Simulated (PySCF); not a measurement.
Gas-phase reaction: 2 BI3 ⇌ 3 I2 + 2 B

Energies from PySCF (xtb for GFN2), thermal terms from the rigid-rotor harmonic-oscillator model, ideal gas at 1 bar. † marks an energy on the PBE0/def2-TZVP geometry and frequencies; other levels use their own. MP2 and CCSD(T) freeze the core. Open shells (unrestricted): B (multiplicity 2, electronic degeneracy 6); the rest are closed-shell singlets. GFN2 has no spin-polarisation term. Spin-orbit splitting is ignored; it lowers the true energy and changes the entropy of B. B3LYP is the form with VWN-RPA correlation. I: scalar-relativistic def2 core potential, no spin-orbit coupling. MP2 isn't extrapolated to the basis-set limit; its ΔH°(298 K) is 1423.4 kJ in def2-SVP and 1434.2 kJ in def2-TZVPP. CCSD(T) isn't extrapolated to the basis-set limit; its ΔH°(298 K) is 1320.0 kJ in def2-SVP and 1311.9 kJ in def2-TZVPP. The harmonic model lacks anharmonicity and excited electronic states, which grow with temperature; levels with a mode under 35 cm⁻¹ are left out. Soft modes under 120 cm⁻¹ make the harmonic entropy rough for BI3.

ΔH° and ΔS° at 298 K: B3LYP/def2-TZVP† 1245 kJ, 388 J/K; BLYP/def2-TZVP† 1223 kJ, 388 J/K; CCSD(T)/def2-SVP† 1320 kJ, 388 J/K; GFN2-xTB 1665 kJ, 387 J/K; M06-2X/def2-TZVP† 1307 kJ, 388 J/K; MP2/def2-SVP† 1423 kJ, 388 J/K.

Task: With the heat capacities included, give log10 K (1 bar) at 600, 800, 1200, 2000, 2500 K from B3LYP/def2-TZVP†, BLYP/def2-TZVP†, CCSD(T)/def2-SVP†, GFN2-xTB, M06-2X/def2-TZVP†, MP2/def2-SVP†.

Result: 
| T (K) | B3LYP/def2-TZVP† | BLYP/def2-TZVP† | CCSD(T)/def2-SVP† | GFN2-xTB | M06-2X/def2-TZVP† | MP2/def2-SVP† |
|---|---|---|---|---|---|---|
| 600 | -88.0 | -86.1 | -94.6 | -124.7 | -93.5 | -103.6 |
| 800 | -60.9 | -59.5 | -65.9 | -88.5 | -65.0 | -72.6 |
| 1200 | -33.9 | -33.0 | -37.2 | -52.3 | -36.6 | -41.7 |
| 2000 | -12.4 | -11.8 | -14.4 | -23.4 | -14.0 | -17.1 |
| 2500 | -6.0 | -5.5 | -7.5 | -14.8 | -7.3 | -9.7 |
